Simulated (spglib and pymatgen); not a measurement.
An unreduced description of a crystal follows.

```
CELL_PARAMETERS angstrom
     -1.96065     4.64097    -0.82922
     -0.73793    -1.02178    -3.97387
     -2.83475     0.73518     0.33737
ATOMIC_POSITIONS crystal
  Al 0.93220 0.88923 0.15250
  Al 0.43220 0.38923 0.65250
  Mn 0.43220 0.88923 0.15250
  Mn 0.93220 0.38923 0.65250
```

### Question
Determine the space group and list the independent atoms.

### Answer
Cubic, point group m-3m, Pearson symbol cP2, CsCl type structure; the primitive cell holds 2 atoms. Sites, in one of the equivalent choices of origin:

Space group Pm-3m (No. 221); a = b = c = 2.948 Å, α = β = γ = 90.00°

```tsv
atom	site	symmetry	x	y	z
Mn	1b	m-3m	0.5000	0.5000	0.5000
Al	1a	m-3m	0.0000	0.0000	0.0000
```

Coordinates from mp-12067 of the Materials Project (computed, not measured). Analysis: spglib and pymatgen, 0.01 Å.
